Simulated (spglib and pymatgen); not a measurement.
# Cs2KAgF6: a form to analyse

The cell below is in an arbitrary setting: basis, origin, orientation and order of atoms are not standard.

```xyz
10
Lattice="0.0000 -4.7035 -4.7035 -4.7035 4.7035 0.0000 4.7035 0.0000 -4.7035" Properties=species:S:1:pos:R:3 pbc="T T T"
Ag     1.5254    -1.8053    -4.2752
Cs    -0.8264     0.5465    -1.9234
Cs    -0.8264     0.5465    -6.6269
F     -3.1781     0.7721    -4.2752
F     -1.0519     2.8983    -4.2752
F     -0.6008    -1.8053    -4.2752
F     -3.1781     2.8983    -2.1490
F      1.5254     0.3209    -4.2752
F      1.5254    -1.8053    -6.4013
K      1.5254    -1.8053    -8.9787
```

**Question.** Reduce this cell to its standard setting and name the space group.

**Answer.** Cubic, point group m-3m, Pearson symbol cF40; the primitive cell holds 10 atoms. Sites, in one of the equivalent choices of origin:

Space group Fm-3m (No. 225); a = b = c = 9.407 Å, α = β = γ = 90.00°

```
atom  site  symmetry       x       y       z
----  ----  --------  ------  ------  ------
K       4b      m-3m  0.5000  0.5000  0.5000
Cs      8c      -43m  0.2500  0.2500  0.2500
Ag      4a      m-3m  0.0000  0.0000  0.0000
F      24e      4m.m  0.0000  0.0000  0.2260
```

The structure is the DFT-relaxed one (GGA, GGA+U or r2SCAN) of Materials Project entry mp-13687. (spglib and pymatgen; tolerance 0.01 Å.)
